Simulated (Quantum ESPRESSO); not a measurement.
Cs$_{2}$AlInF$_{6}$, space group Fm-3m (No. 225):

```yaml
crystal:
  lattice:
    - [0.00000, 4.58276, 4.58276]
    - [4.58276, 0.00000, 4.58276]
    - [4.58276, 4.58276, 0.00000]
  atoms:
    - { symbol: Cs, position: [0.75000, 0.75000, 0.75000] }
    - { symbol: Cs, position: [0.25000, 0.25000, 0.25000] }
    - { symbol: Al, position: [0.00000, 0.00000, 0.00000] }
    - { symbol: In, position: [0.50000, 0.50000, 0.50000] }
    - { symbol: F, position: [0.79785, 0.20215, 0.20215] }
    - { symbol: F, position: [0.20215, 0.79785, 0.79785] }
    - { symbol: F, position: [0.20215, 0.79785, 0.20215] }
    - { symbol: F, position: [0.79785, 0.20215, 0.79785] }
    - { symbol: F, position: [0.20215, 0.20215, 0.79785] }
    - { symbol: F, position: [0.79785, 0.79785, 0.20215] }
```
The cell comes from the Materials Project (a computed structure). It is Cs2AlInF6 in Fm-3m; whether this form has been observed was not checked. Stability against distortions was not tested.

| site | Wyckoff letter | site symmetry |
|---|---|---|
| Cs | c | -43m |
| Al | a | m-3m |
| In | b | m-3m |
| F | e | 4mm |

Cores are frozen. Against all-electron runs on small test molecules, this scheme's |Vzz| missed by −6 to +4 % (−29 % in KF) on F.

Q: Where does symmetry force the field gradient to vanish or to be axial, and what does PBE PAW (JTH datasets; density from pw.x of a modified build of Quantum ESPRESSO, gradients reconstructed from it by a script) give?

A: 
| site | by symmetry | Vzz (a.u.) | η_Q |
|---|---|---|---|
| Cs | vanishes (cubic site) | 0 | – |
| Al | vanishes (cubic site) | 0 | – |
| In | vanishes (cubic site) | 0 | – |
| F | axial, η = 0 (an axis of order 3 or more) | 0.759 | 0.00 |
